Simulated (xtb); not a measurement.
C3H6O2Si, SMILES O=C1[SiH2]O[C@@H]1C. All values are semi-empirical tight-binding results from xtb (GFN2-xTB unless named), good for trends rather than for accurate numbers. Geometry: GFN2-xTB. The structure was generated by enumeration; whether it is a known compound was not checked.

Optimised geometry:

Bonded distances (Å): C1–C2 1.517, C1–H7 1.087, C1–H8 1.088, C1–H9 1.087, C2–O3 1.438, C2–C5 1.526, C2–H10 1.095, O3–Si4 1.657, Si4–C5 1.930, Si4–H11 1.454, Si4–H12 1.455, C5–O6 1.198. Bond angles (°): C2–C1–H7 109.3, C2–C1–H8 109.7, C2–C1–H9 110.2, H7–C1–H8 109.3, H7–C1–H9 109.5, H8–C1–H9 108.8, C1–C2–O3 112.2, C1–C2–C5 113.8, C1–C2–H10 110.9, O3–C2–C5 97.5, O3–C2–H10 109.1, C5–C2–H10 112.7, C2–O3–Si4 100.1, O3–Si4–C5 76.4, O3–Si4–H11 112.8, O3–Si4–H12 113.2, C5–Si4–H11 116.5, C5–Si4–H12 116.3, H11–Si4–H12 115.6, C2–C5–Si4 86.0, C2–C5–O6 130.0, Si4–C5–O6 143.9.

Computed properties:
```json
{
 "orbital_gap": "2.46 eV",
 "dipole_moment": "1.78 D",
 "zero_point_energy": "52.1 kcal/mol",
 "G − E(el) at 298.15 K (modified RRHO)": "32.7 kcal/mol",
 "static polarisability (D4 model)": "68.0 bohr³",
 "solvation energy, GFN2-xTB/ALPB(water)": "-0.8 kcal/mol",
 "solvation energy, GFN2-xTB/ALPB(benzene)": "-4.7 kcal/mol"
}
```

Task: Give the atomic charges and the Wiberg bond orders between heavy atoms. (Estimate from the structure and the level; the computed values follow.)

Result: charges (e) C1 -0.11, C2 0.09, O3 -0.39, Si4 0.52, C5 0.11, O6 -0.32, H7 0.06, H8 0.05, H9 0.06, H10 0.04, H11 -0.05, H12 -0.05. Bond orders C1–C2 1.00, C2–O3 0.96, O3–Si4 1.12, C2–C5 0.98, Si4–C5 0.77, C5–O6 1.95.
